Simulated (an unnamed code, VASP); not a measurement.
# Cross-check of AlTe (Al2Te2 bilayer, AB) between VASP and the unnamed code

One calculation is typed for both programs; each brings its own data sets. How far apart do they land? Of the first pair: The structure shown is the start of the unnamed-code relaxation below; VASP solves that cell, so the two are compared at the walk's first step.

Method: plane waves, with VASP 6.6.1 beside it; PBE with D4, in the unnamed code.

### 1. Starting point

The cell holds 8 atoms: 4 Te and 4 Al. Cell: a = 4.087 Å, b = 4.087 Å, c = 56.394 Å, α = 90.0°, β = 90.0°, γ = 120.0°. Vacuum lies along c.

As a file:

```cif
data_structure
_symmetry_space_group_name_H-M 'P 1'
_symmetry_Int_Tables_number 1
_cell_length_a 4.0872
_cell_length_b 4.0872
_cell_length_c 56.3937
_cell_angle_alpha 90.000
_cell_angle_beta 90.000
_cell_angle_gamma 120.000
_cell_volume 815.85
loop_
_atom_site_label
_atom_site_type_symbol
_atom_site_fract_x
_atom_site_fract_y
_atom_site_fract_z
_atom_site_occupancy
Te1 Te 0.33333 0.66667 0.38745 1
Te2 Te 0.33333 0.66667 0.47074 1
Te3 Te 0.66667 0.33333 0.52926 1
Te4 Te 0.66667 0.33333 0.61255 1
Al5 Al 0.00000 0.00000 0.40764 1
Al6 Al 0.00000 0.00000 0.45055 1
Al7 Al 0.33333 0.66667 0.54945 1
Al8 Al 0.33333 0.66667 0.59236 1
```

### 2. The unnamed code: relaxation, PBE with D4

The unnamed code runs on its default PAW (the set named soft_2) files.

The two programs are compared at the cell with which this relaxation starts, whose forces are those of its first step.

input.yaml reads:

```yaml
crystal:
  lattice:
    - [4.0872, 0.0, 0.0]
    - [-2.0436, 3.5396190303, 0.0]
    - [0.0, 0.0, 56.3936775832]
  atoms:
    - { symbol: Te, position: [0.3333333333, 0.6666666667, 0.387454781] }
    - { symbol: Al, position: [0.0, 0.0, 0.407641785] }
    - { symbol: Al, position: [0.0, 0.0, 0.450554397] }
    - { symbol: Te, position: [0.3333333333, 0.6666666667, 0.470741401] }
    - { symbol: Te, position: [0.6666666667, 0.3333333333, 0.529258599] }
    - { symbol: Al, position: [0.3333333333, 0.6666666667, 0.549445603] }
    - { symbol: Al, position: [0.3333333333, 0.6666666667, 0.592358215] }
    - { symbol: Te, position: [0.6666666667, 0.3333333333, 0.612545219] }
  periodic: [true, true, false]
kpoints:
  mp_grid: { grid: [12, 12, 1] }
hamiltonian:
  xc: pbe
  dispersion: d4
scf:
  occupations: { method: fermi_dirac, width: 0.05 }
  convergence: { dr2_threshold: 1.0e-09 }
relax:
  f_tol: 0.004
  max_steps: 90
  cell: {}
output:
  write_potential: true
  write_density: true
  volumetric_format: npy
```

Command:

```bash
$ dft run input.yaml --threads 4 --pin off --max-ram 12288MiB --backend cpu --events-out ev --progress --plain --runs-dir out
```

Numbers of over 12 decimals in the logs are rounded to 6 here.

The log of the run:

```text
Warning: relax.cell: scf.convergence.dr2_threshold = 1e-9 eV is looser than the 1.55338900199e-10 eV advised for a relaxation that steers and ends on the stress (1e-10 eV for each atom of the cell: 8, times the square of relax.cell.stress_2d_tol = 0.05 N/m over 22.7 Å (the atoms' height at the walk's start and 5 Å past either face), 2.203e-2 GPa, over a crystal's default 0.05). What an SCF threshold leaves in a stress goes as its square root, and in the free energy as the threshold itself, and one threshold admits the most on a small cell: [figures from the program's tests cut] Set scf.convergence.dr2_threshold to 1.55338900199e-10 eV or tighter. [rest of the remark cut]
Engine: dft, x86_64-unknown-linux-gnu
Pseudopotentials: kind: paw
Pseudopotential: Te, paw, valence charge 16, recommended cutoff 420 eV (normal), Te.paw
Pseudopotential: Al, paw, valence charge 3, recommended cutoff 420 eV (normal), Al.paw
Functional definition: PBE
  parameter kappa = 0.804
  parameter beta = 0.066725
  exchange = pbe_x(kappa = kappa, mu = beta*pi^2/3)
  correlation = pbe_c(beta = beta)
Crystal: 8 atoms, lattice volume = 815.855 Å³
Basis set: ecut = 420 eV, 15873 PW (Γ), exchange–correlation on 60×60×768 points (8 copies of the dense FFT grid, shifted against one another)
Bands: 46, of which v1, the nominal top of the filled ones, is band 38 counted from 1 (37 counted from 0)
Symmetry: 6 space group operations
Space group: P3m1 (ITA 156), of the structure as read, at distance tolerance 9.3e-5 Å
k-points: 19 of 144 (time reversal used)
Non-local potential: Te, projectors of the file, l = 0: 2, l = 1: 2, l = 2: 2, l = 3: 2
Non-local potential: Al, projectors of the file, l = 0: 2, l = 1: 2, l = 2: 1
PAW form: soft (Blöchl's): semilocal exchange-correlation on the pseudo side does not see the compensation charge
PAW one-centre angular grid: Te, 590 points (default); XC on 64 Gauss nodes
PAW one-centre angular grid: Al, 110 points (default); XC on 64 Gauss nodes
Initial density: superposition of atomic densities (neutral atoms: chi_scale 0, normalization atom), corrected by the library's trained network
Initial wavefunctions: pseudopotential atomic-orbital guess
Functional: x = pbe(κ = 0.804, μ = 0.219515), c = pbe(β = 0.066725)
SCF iter   1: F=—  HF=-30074.831090 eV  |F-HF|=—  |Δ(HF+E_count)|=         —  Δρ=9.55e-4  dr2=1.68e-2  ethr=1.77e-3  ⟨swp⟩=15.7  Hψ=5502  notcnv=0  defer=2
preconditioner: auto → Resta (q_TF=auto, 1.837 Å⁻¹)  ε∞=2.0  [insulator: Δε(μ)=0.878 eV  Ē_g=7.949 eV  σ=0.050 eV  W_gap=1.00  n_scr=86 (ndim 8)  ℏωp=7.8 eV  f_vac=0.700  D(μ)=0.00/eV (n_scr^D=0)  ε∞_Penn≈2.0  vacuum switching on, ρ_ref=4.6e-3 e/Å³]
SCF iter   2: F=—  HF=-30074.827319 eV  |F-HF|=—  |Δ(HF+E_count)|=   3.77e-3  Δρ=4.77e-4  dr2=3.51e-3  ethr=2.22e-5  ⟨swp⟩=3.4  Hψ=2178  notcnv=0  defer=28
SCF iter   3: F=—  HF=-30074.827707 eV  |F-HF|=—  |Δ(HF+E_count)|=   3.88e-4  Δρ=2.05e-4  dr2=1.57e-3  ethr=4.62e-6  ⟨swp⟩=4.0  Hψ=1896  notcnv=0  defer=30
SCF iter   4: F=—  HF=-30074.828022 eV  |F-HF|=—  |Δ(HF+E_count)|=   3.15e-4  Δρ=8.03e-5  dr2=3.65e-4  ethr=2.07e-6  ⟨swp⟩=2.5  Hψ=1089  notcnv=0  defer=28
SCF iter   5: F=—  HF=-30074.828034 eV  |F-HF|=—  |Δ(HF+E_count)|=   1.24e-5  Δρ=3.97e-5  dr2=3.29e-5  ethr=4.80e-7  ⟨swp⟩=3.0  Hψ=1275  notcnv=0  defer=30
SCF iter   6: F=—  HF=-30074.828123 eV  |F-HF|=—  |Δ(HF+E_count)|=   8.89e-5  Δρ=1.87e-5  dr2=7.77e-6  ethr=4.33e-8  ⟨swp⟩=3.5  Hψ=1708  notcnv=0  defer=30
SCF iter   7: F=—  HF=-30074.828133 eV  |F-HF|=—  |Δ(HF+E_count)|=   9.74e-6  Δρ=9.80e-6  dr2=8.42e-6  ethr=1.02e-8  ⟨swp⟩=2.8  Hψ=1294  notcnv=0  defer=30
SCF iter   8: F=—  HF=-30074.828130 eV  |F-HF|=—  |Δ(HF+E_count)|=   3.32e-6  Δρ=3.65e-6  dr2=1.31e-7  ethr=1.02e-8  ⟨swp⟩=2.6  Hψ=1129  notcnv=0  defer=30
SCF iter   9: F=—  HF=-30074.828212 eV  |F-HF|=—  |Δ(HF+E_count)|=   8.21e-5  Δρ=1.10e-6  dr2=2.52e-8  ethr=1.72e-10  ⟨swp⟩=3.1  Hψ=1970  notcnv=0  defer=32
SCF iter  10: F=—  HF=-30074.828212 eV  |F-HF|=—  |Δ(HF+E_count)|=   1.61e-8  Δρ=5.01e-7  dr2=6.74e-9  ethr=3.32e-11  ⟨swp⟩=4.0  Hψ=2079  notcnv=0  defer=32
SCF iter  11: F=—  HF=-30074.828212 eV  |F-HF|=—  |Δ(HF+E_count)|=   4.76e-9  Δρ=2.32e-7  dr2=1.09e-9  ethr=8.86e-12  ⟨swp⟩=3.2  Hψ=1511  notcnv=0  defer=32
SCF iter  12: F=-30074.828212 eV  HF=-30074.828212 eV  |F-HF|=1.06e-9  |Δ(HF+E_count)|=   2.49e-9  Δρ=7.80e-8  dr2=1.47e-10  ethr=1.32e-12  ⟨swp⟩=11.2  Hψ=5454  notcnv=0
[...]
Initial wavefunctions: pseudopotential atomic-orbital guess (no wavefunctions were taken with the density)
iter 1 solved again at ethr=5.75e-7 eV; its pass at ethr=3.10e-3 eV (dr2=4.37e-4 eV) is discarded
SCF iter   1: F=—  HF=-30075.196822 eV  |F-HF|=—  |Δ(HF+E_count)|=         —  Δρ=6.01e-6  dr2=5.55e-8  ethr=5.75e-7  ⟨swp⟩=5.6  Hψ=8502  notcnv=0
eigensolver tolerance schedule: the retry pair's looser diagonalisation over-reported the residual by 7870.67 of it (diagonalisation noise at an unbounded share of the residual, at the tolerance the schedule requests for it); recorded, not acted on — ethr = c·dr2/N_el stays at c = 1.0e-1
SCF iter   2: F=—  HF=-30075.196995 eV  |F-HF|=—  |Δ(HF+E_count)|=   1.73e-4  Δρ=2.88e-6  dr2=3.47e-8  ethr=7.31e-11  ⟨swp⟩=6.3  Hψ=3254  notcnv=0
SCF iter   3: F=—  HF=-30075.196995 eV  |F-HF|=—  |Δ(HF+E_count)|=   6.41e-8  Δρ=1.31e-6  dr2=2.54e-8  ethr=4.56e-11  ⟨swp⟩=3.2  Hψ=1790  notcnv=0
SCF iter   4: F=—  HF=-30075.196995 eV  |F-HF|=—  |Δ(HF+E_count)|=   1.20e-8  Δρ=4.62e-7  dr2=7.73e-9  ethr=3.35e-11  ⟨swp⟩=2.5  Hψ=1151  notcnv=0
SCF iter   5: F=-30075.196995 eV  HF=-30075.196995 eV  |F-HF|=2.91e-11  |Δ(HF+E_count)|=  9.06e-10  Δρ=2.35e-7  dr2=6.16e-10  ethr=1.32e-12  ⟨swp⟩=16.4  Hψ=7108  notcnv=0
SCF 8 converged in 5 iterations: F = -30075.196995 eV  dr2 = 6.16e-10
relax step   8: F+E_penalty+E_count = -30075.19699461 eV  Δ(F+E_penalty+E_count) = +5.492e-4 eV  max|allowed force component| = 2.956e-3 eV/Å  Δτ_max = 0.0000 Å  P = -0.009 N/m  Ω = 804.967 Å³  fix = [c, alpha, beta]  reactions: c -0.000 N/m  stress off target by 9.15e-3 N/m on what of the cell is left free  SCF on the basis re-selected at this cell (its energy is not comparable with the rows above)  (5 SCF iters)
basis re-selected at this cell: Δ(F+E_penalty+E_count) = +5.492e-4 eV, ΔP = -0.004 N/m vs the last step (what re-selecting the basis moved, of the pressure what is left beyond the Pulay correction that the steps carried, after the strain that the cell walked since its last selection, with what the two solves' SCF thresholds leave and, on support functions, any second-order correction that the steps lacked; it is no m [...]
WARN: The output density's exchange-correlation potential varies sharply where the density is thin. Do not read a vacuum level from v_tot or v_xc, or from such a field of the output density. On a cell that repeats whose density bears no net charge and no dipole along the vacuum's axis use v_es (v_loc + v_h of the components); under efield.dipole_correction with no amplitude use v_es + v_field, which holds any externa [...]
SCF converged after 5 iterations
Free energy (F): -30075.196995 eV
Harris-Foulkes:  -30075.196995 eV  (|F-HF|=2.91e-11)
Internal energy: -30075.196994 eV  (E = F + TS)
E sigma→0 (E₀):  -30075.196994 eV
Entropy (-TS):   -0.000000 eV (-0.000 meV/atom)
Fermi energy:    -4.274014 eV
--- Per-component energies (eV) ---
  E_band       = -2000.193148
  E_kinetic    = 809.346698
  E_local      = -315706.163383  (includes V_loc(G=0)·N_el)
  E_nonlocal   = -1197.016288
  E_hartree    = 158079.638287
  E_xc         = -653.009821
  E_vxc        = -528.169912  (∫ρ·V_xc dr)
  E_paw        = -20520.567222  (= ΣΔE_a)
  E_vpaw       = -1537.466638  (= ΣTr[D̂ρ^β])
  E_aug_tail   = -0.000728  (compensation charges beyond the density's cutoff)
  E_ewald      = 149114.973881
  E_disp       = -2.398419  (pairwise vdW)
  E_smearing   = -0.000000  (= −TS)
  E_closure    = -0.000000  (closes the sum)
  Σ components = -30075.196995   (vs F -30075.196995, Δ=0.00e0)
--- Forces (eV/Å), atoms counted from 1 ---
  atom   1  Te     0.00000000    -0.00000000     0.00133865
  atom   2  Al     0.00000000    -0.00000000    -0.00079784
  atom   3  Al     0.00000000    -0.00000000     0.00057148
  atom   4  Te    -0.00000000    -0.00000000    -0.00295606
  atom   5  Te    -0.00000000    -0.00000000     0.00275789
  atom   6  Al     0.00000000    -0.00000000    -0.00040473
  atom   7  Al     0.00000000    -0.00000000     0.00081790
  atom   8  Te    -0.00000000    -0.00000000    -0.00132382
  max |Σ_I F_I| component: 3.48e-6 eV/Å
--- 2D stress c σ (N/m, compression-positive) ---
       -0.009151      -0.000000      -0.000000
       -0.000000      -0.009151      -0.000000
       -0.000000      -0.000000      -0.000000
  P = ½ c Tr σ = -0.0092 N/m
--- Band table (eV; the first three rows and the last of 19) ---
  k-point 0: bands = [... 34 lower, -5.6927, -5.6352, -5.6352, -4.9840, -2.7478, -2.4524, -2.4287, -2.3584, ... 4 higher]
  k-point 1: bands = [... 34 lower, -5.8034, -5.7365, -5.6047, -4.9602, -2.3057, -2.1823, -2.1036, -2.0607, ... 4 higher]
  k-point 2: bands = [... 34 lower, -6.0720, -5.9888, -5.5665, -5.0572, -2.5839, -2.5112, -2.0002, -1.9226, ... 4 higher]
  k-point 18: bands = [... 34 lower, -6.8017, -6.6960, -6.5850, -6.4335, -3.5360, -3.4429, -2.1504, -2.1434, ... 4 higher]
  the weakly bound empty levels are not read free of the cell's end (no_gap_told)
--- Relaxed structure (7 steps of the walk, 7 accepted, 1 SCFs on fresh bases) ---
  F+E_penalty+E_count = -30075.19699461 eV   max|allowed force component| = 2.956e-3 eV/Å   (the final SCF, on the basis selected at the relaxed cell)
  cell:  # Å, volume = 804.9666 Å³
    - [4.059835, 0.0, 0]
    - [-2.029918, 3.515920, 0]
    - [0, 0, 56.3936775832]
  atoms:
    - { symbol: Te, position: [0.333333, 0.666667, 0.379294] }
    - { symbol: Al, position: [-2.8212548043656716e-17, -2.3129646347434483e-17, 0.402153] }
    - { symbol: Al, position: [-2.4252493820981236e-17, -2.3129646347434483e-17, 0.447304] }
    - { symbol: Te, position: [0.333333, 0.666667, 0.470137] }
    - { symbol: Te, position: [0.666667, 0.333333, 0.529843] }
    - { symbol: Al, position: [0.333333, 0.666667, 0.552704] }
    - { symbol: Al, position: [0.333333, 0.666667, 0.597852] }
    - { symbol: Te, position: [0.666667, 0.333333, 0.620713] }
```

Elapsed: 91 s, on 4 threads of AMD EPYC 9R14 (Zen 4), shared host; peak memory 1.6 GiB.

In the SCF lines HF is the Harris–Foulkes energy and dr2 the Hartree energy of the density residual, in eV; the loop may stop once dr2 is under the threshold and the program's other checks hold. Hψ counts applications of the Hamiltonian.

[end of part 1 of 2]

[Lines on the potential files, build, host, timing and source positions are cut from VASP's logs without a mark.]

[Logs are printed without paths, hosts, clocks, repeated set-up lines and the standing remarks that a program may print on its own settings, such as how far it seeks lower states.]

[Hosts, paths, dates, database ids (printed as entryN), source tags and the programs' standing remarks are cut or masked in the printed files.]

[VASP runs that did not converge can be left out without a line of their own.]
